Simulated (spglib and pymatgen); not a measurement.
Space group Fm-3m (No. 225); a = b = c = 7.857 Å, α = β = γ = 90.00°

```csv
atom,site,symmetry,x,y,z
Sr,8c,-43m,0.2500,0.2500,0.2500
Al,4a,m-3m,0.0000,0.0000,0.0000
Sb,4b,m-3m,0.5000,0.5000,0.5000
O,24e,4m.m,0.0000,0.0000,0.2461
```

Problem. List all atoms of the conventional cell.

Solution. 40 atoms, in fractional coordinates:

| atom | x | y | z |
|---|---|---|---|
| Sr | 0.2500 | 0.2500 | 0.2500 |
| Sr | 0.2500 | 0.2500 | 0.7500 |
| Sr | 0.2500 | 0.7500 | 0.2500 |
| Sr | 0.2500 | 0.7500 | 0.7500 |
| Sr | 0.7500 | 0.2500 | 0.2500 |
| Sr | 0.7500 | 0.2500 | 0.7500 |
| Sr | 0.7500 | 0.7500 | 0.2500 |
| Sr | 0.7500 | 0.7500 | 0.7500 |
| Al | 0.0000 | 0.0000 | 0.0000 |
| Al | 0.0000 | 0.5000 | 0.5000 |
| Al | 0.5000 | 0.0000 | 0.5000 |
| Al | 0.5000 | 0.5000 | 0.0000 |
| Sb | 0.0000 | 0.0000 | 0.5000 |
| Sb | 0.0000 | 0.5000 | 0.0000 |
| Sb | 0.5000 | 0.0000 | 0.0000 |
| Sb | 0.5000 | 0.5000 | 0.5000 |
| O | 0.0000 | 0.0000 | 0.2461 |
| O | 0.0000 | 0.0000 | 0.7539 |
| O | 0.0000 | 0.2461 | 0.0000 |
| O | 0.0000 | 0.2539 | 0.5000 |
| O | 0.0000 | 0.5000 | 0.2539 |
| O | 0.0000 | 0.5000 | 0.7461 |
| O | 0.0000 | 0.7461 | 0.5000 |
| O | 0.0000 | 0.7539 | 0.0000 |
| O | 0.2461 | 0.0000 | 0.0000 |
| O | 0.2461 | 0.5000 | 0.5000 |
| O | 0.2539 | 0.0000 | 0.5000 |
| O | 0.2539 | 0.5000 | 0.0000 |
| O | 0.5000 | 0.0000 | 0.2539 |
| O | 0.5000 | 0.0000 | 0.7461 |
| O | 0.5000 | 0.2461 | 0.5000 |
| O | 0.5000 | 0.2539 | 0.0000 |
| O | 0.5000 | 0.5000 | 0.2461 |
| O | 0.5000 | 0.5000 | 0.7539 |
| O | 0.5000 | 0.7461 | 0.0000 |
| O | 0.5000 | 0.7539 | 0.5000 |
| O | 0.7461 | 0.0000 | 0.5000 |
| O | 0.7461 | 0.5000 | 0.0000 |
| O | 0.7539 | 0.0000 | 0.0000 |
| O | 0.7539 | 0.5000 | 0.5000 |

Structure: Materials Project mp-1208835, relaxed with DFT. Analysis: spglib and pymatgen, 0.01 Å.
